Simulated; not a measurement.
The gradient vanishes at this geometry of Be2(CH3)4 (point group C2h).

```xyz
18

Be     0.0016     0.0000    -1.0053
Be    -0.0016     0.0000     1.0053
C      0.0337     0.0000    -2.7150
H      1.0430     0.0000    -3.1567
H     -0.4930    -0.8776    -3.1320
H     -0.4930     0.8776    -3.1320
C     -0.0337     0.0000     2.7150
H     -1.0430     0.0000     3.1567
H      0.4930    -0.8776     3.1320
H      0.4930     0.8776     3.1320
C      1.5594     0.0000    -0.0186
H      2.0254     0.0000     0.9788
H      1.9712    -0.8821    -0.5368
H      1.9712     0.8821    -0.5368
C     -1.5594     0.0000     0.0186
H     -2.0254     0.0000    -0.9788
H     -1.9712    -0.8821     0.5368
H     -1.9712     0.8821     0.5368
```
Charge 0, spin multiplicity 1.

**Question.** A frequency calculation with PBE-D3(BJ)/def2-TZVP, restricted follows. What does it show?

**Answer.** First-order saddle, 85i cm⁻¹. Modes (cm⁻¹): 85i, 61, 72, 124, 149, 168, 225, 227, 265, 361, 379, 473 (the lowest ones). The lowest imaginary mode moves mainly H16, H12, H4, H8, H14. Stepping along it and relaxing lowers the energy by 1.81 kcal/mol: the network is kept, and the end is three-dimensional, 18 bonds (2 Be with 3 neighbours, 2 C with 4 neighbours, 2 C with 5 neighbours) (that point against this one: sorted bond angles differing by up to 17°; Be–C–Be–C torsions 24/158° against 0/180°), and the point group is then C2v (minimum). The finite-difference Hessian keeps the D3 coordination weights fixed.
